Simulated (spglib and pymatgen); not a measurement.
```
CELL_PARAMETERS angstrom
      4.54074     0.00000     0.00000
     -2.27037     3.93240     0.00000
      0.00000     0.00000    16.98521
ATOMIC_POSITIONS crystal
  Pr 0.00000 0.00000 0.75000
  Pr 0.00000 0.00000 0.25000
  Pr 0.00000 0.00000 0.50000
  Pr 0.00000 0.00000 0.00000
  Zn 0.66667 0.33333 0.84375
  Zn 0.33333 0.66667 0.15625
  Zn 0.33333 0.66667 0.34375
  Zn 0.66667 0.33333 0.65625
  Sn 0.66667 0.33333 0.11666
  Sn 0.33333 0.66667 0.88334
  Sn 0.33333 0.66667 0.61666
  Sn 0.66667 0.33333 0.38334
```

### Question
Convert this structure to an XYZ file.

### Answer

```xyz
12
Lattice="4.5407 0.0000 0.0000 -2.2704 3.9324 0.0000 0.0000 0.0000 16.9852" Properties=species:S:1:pos:R:3 pbc="T T T"
Pr     0.0000     0.0000    12.7389
Pr     0.0000     0.0000     4.2463
Pr     0.0000     0.0000     8.4926
Pr     0.0000     0.0000     0.0000
Zn     2.2704     1.3108    14.3313
Zn     0.0000     2.6216     2.6539
Zn     0.0000     2.6216     5.8387
Zn     2.2704     1.3108    11.1465
Sn     2.2704     1.3108     1.9815
Sn     0.0000     2.6216    15.0037
Sn     0.0000     2.6216    10.4741
Sn     2.2704     1.3108     6.5111
```

The structure is the DFT-relaxed one (GGA, GGA+U or r2SCAN) of Materials Project entry mp-22293. (spglib and pymatgen; tolerance 0.01 Å.)
